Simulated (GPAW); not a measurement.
**Worked example: self-consistent single point of Li₃Au (P1, 4 atoms in the cell) in GPAW**

Level of theory: PBEsol, GPAW PAW datasets PBEsol (made by gpaw-setup) (plane waves; GPAW).

The input file:

```python
from ase import Atoms
from ase.units import GPa
from gpaw import GPAW, PW

atoms = Atoms(['Li', 'Li', 'Li', 'Au'],
              cell=[[-2.026050, 2.026050, 3.801070],
                    [2.026050, -2.026050, 3.801070],
                    [2.026050, 2.026050, -3.801070]],
              positions=[[-0.007233, 1.983086, 1.948041],
                         [2.033536, 0.041119, 1.835746],
                         [-0.068454, 0.032338, 3.827073],
                         [0.068201, -0.030492, -0.008720]],
              pbc=True)

calc = GPAW(mode=PW(550),
            xc='PBEsol',
            kpts={'size': (7, 7, 8), 'gamma': True},
            occupations={'name': 'methfessel-paxton', 'width': 0.1, 'order': 0},
            nbands=-8,
            convergence={'density': 1e-05, 'energy': 1e-05},
            symmetry={'symmorphic': False, 'tolerance': 0.0005},
            maxiter=120,
            txt='-')

atoms.calc = calc

energy = atoms.get_potential_energy()
print('Energy (eV):', round(energy, 6))
forces = atoms.get_forces()
print('Forces (eV/Ang):')
print(forces.round(5))
stress = atoms.get_stress()
print('Stress (GPa, Voigt):', (stress / GPa).round(4))
```

The program printed (abridged):

```
Input parameters:
  convergence: {density: 1e-05,
                energy: 1e-05}
  kpts: {gamma: True,
         size: (7, 7, 8)}
  maxiter: 120
  mode: {ecut: 550.0,
         name: pw}
  nbands: -8
  occupations: {name: methfessel-paxton,
                order: 0,
                width: 0.1}
  symmetry: {symmorphic: False,
             tolerance: 0.0005}
  xc: PBEsol

species:
  Li:
    name: Lithium
    Z: 3.0
    valence: 1
    core: 2
    charge: 0.0
    file: Li.PBEsol.gz

    # Using partial waves for Li as LCAO basis

  Au:
    name: Gold
    Z: 79.0
    valence: 11
    core: 68
    charge: 0.0
    file: Au.PBEsol.gz

    # Using partial waves for Au as LCAO basis

Reference energy: -517058.763342  # eV

Spin-paired calculation

Convergence criteria:
 Maximum [total energy] change in last 3 cyles: 1e-05 eV / valence electron
 Maximum integral of absolute [dens]ity change: 1e-05 electrons / valence electron
 Maximum integral of absolute [eigenst]ate change: 4e-08 eV^2 / valence electron
 Maximum number of scf [iter]ations: 120

Symmetries present (total): 1
Symmetries with fractional translations: 0
392 k-points: 7 x 7 x 8 Monkhorst-Pack grid + [0.000000,0.000000,1/16]
197 k-points in the irreducible part of the Brillouin zone
       k-points in crystal coordinates                weights
   0:     0.00000000    0.00000000    0.00000000          1/392
   1:     0.00000000    0.00000000    0.12500000          2/392
   2:     0.00000000    0.00000000    0.25000000          2/392
   [... 7 lines left out ...]
          ...
 196:     0.42857143    0.42857143    0.50000000          2/392

Wave functions: Plane wave expansion
  Cutoff energy: 550.000 eV
  Number of coefficients (min, max): 1811, 1852
  Pulay-stress correction: 0.000000 eV/Ang^3 (de/decut=0.000000)

Occupation numbers: Methfessel-Paxton:
  width: 0.1000  # eV
  order: 0

Eigensolver

Densities:
  Coarse grid: 27*27*27 grid
  Fine grid: 54*54*54 grid
  Total Charge: 0.000000

Density mixing:
  Method: separate
  Backend: pulay
  Linear mixing parameter: 0.05
  old densities: 5
  Damping of long wavelength oscillations: 50

Hamiltonian:
  XC and Coulomb potentials evaluated on a 54*54*54 grid
  External potential:
    NoExternalPotential

XC parameters: PBEsol with 2 nearest neighbor stencil

Number of atoms: 4
Number of atomic orbitals: 21
Number of bands in calculation: 15
Number of valence electrons: 14
Bands to converge: occupied

Density initialized from atomic densities
  15 bands from LCAO basis set

Atomic positions and initial magnetic moments

Positions:
   0 Li    -0.007233    1.983086    1.948041    ( 0.0000,  0.0000,  0.0000)
   1 Li     2.033536    0.041119    1.835746    ( 0.0000,  0.0000,  0.0000)
   2 Li    -0.068454    0.032338    3.827073    ( 0.0000,  0.0000,  0.0000)
   3 Au     0.068201   -0.030492   -0.008720    ( 0.0000,  0.0000,  0.0000)

Unit cell:
           periodic     x           y           z      points  spacing
  1. axis:    yes   -2.026050    2.026050    3.801070    27     0.1324
  2. axis:    yes    2.026050   -2.026050    3.801070    27     0.1324
  3. axis:    yes    2.026050    2.026050   -3.801070    27     0.1061

  Lengths:   4.760030   4.760030   4.760030
  Angles:  129.617889 129.617889  74.018374

Effective grid spacing dv^(1/3) = 0.1469

     iter     time        total  log10-change:
                         energy   eigst   dens
iter:   1 --:--:--   -13.514609
iter:   2 --:--:--   -12.654244   -1.82  -0.91
iter:   3 --:--:--   -11.240428   -0.78  -1.00
iter:   4 --:--:--   -11.222258   -1.79  -1.51
iter:   5 --:--:--   -11.253187   -2.09  -1.64
iter:   6 --:--:--   -11.196202   -2.14  -1.84
iter:   7 --:--:--   -11.211948   -2.68  -2.10
iter:   8 --:--:--   -11.198687   -3.06  -2.10
iter:   9 --:--:--   -11.196867   -3.50  -2.49
iter:  10 --:--:--   -11.196843   -4.71  -2.84
iter:  11 --:--:--   -11.196982c  -4.55  -2.83
iter:  12 --:--:--   -11.196956c  -4.71  -2.85
iter:  13 --:--:--   -11.196961c  -5.62  -3.54
iter:  14 --:--:--   -11.196957c  -6.64  -3.55
iter:  15 --:--:--   -11.196957c  -6.49  -3.47
iter:  16 --:--:--   -11.196956c  -7.10  -3.55
iter:  17 --:--:--   -11.196954c  -6.37  -3.57
iter:  18 --:--:--   -11.196952c  -7.05  -3.91
iter:  19 --:--:--   -11.196952c  -7.90c -4.29
iter:  20 --:--:--   -11.196952c  -8.52c -4.35
iter:  21 --:--:--   -11.196953c  -7.57c -4.39
iter:  22 --:--:--   -11.196953c  -8.49c -4.74
iter:  23 --:--:--   -11.196953c  -8.43c -4.81
iter:  24 --:--:--   -11.196953c  -9.35c -5.05c

Converged after 24 iterations.

Dipole moment: (-1.237671, 0.772768, -0.108105) |e|*Ang

Energy contributions relative to reference atoms: (reference = -517058.763342)

Kinetic:        -10.442856
Potential:       +8.835854
External:        +0.000000
XC:              -9.764269
Entropy (-ST):   -0.006418
Local:           +0.177527
SIC:             +0.000000
--------------------------
Free energy:    -11.200162
Extrapolated:   -11.196953

Showing only first 2 kpts
 Kpt  Band  Eigenvalues  Occupancy
  0     5     -0.59262    2.00000
  0     6      5.81398    0.00000
  0     7      7.45972    0.00000
  0     8      7.50842    0.00000

  1     5     -0.66920    2.00000
  1     6      6.05122    0.00000
  1     7      6.38827    0.00000
  1     8      6.59569    0.00000

Fermi level: 3.37291

No gap
No difference between direct/indirect transitions
Energy (eV): -11.196953

Forces in eV/Ang:
  0 Li    0.06245    0.15500   -0.09309
  1 Li    0.00839   -0.16045    0.16532
  2 Li    0.15268   -0.08247   -0.07822
  3 Au   -0.22354    0.08793    0.00598

Stress tensor:
     0.004846     0.000367     0.000807
     0.000367     0.003932     0.001574
     0.000807     0.001574     0.008451
Stress (GPa, Voigt): [0.7764 0.6299 1.354  0.2521 0.1292 0.0587]
```

The run converged in 24 iterations. GPAW prints stress with tension positive.

The starting cell comes from a database of computed structures (which also holds hypothetical and non-ambient phases and stackings), without a prior relaxation at this level. Its atoms were displaced at random from the sites of space group no. 139. Spin-orbit coupling is off.

Cost on one core of a shared machine: roughly 3 min.
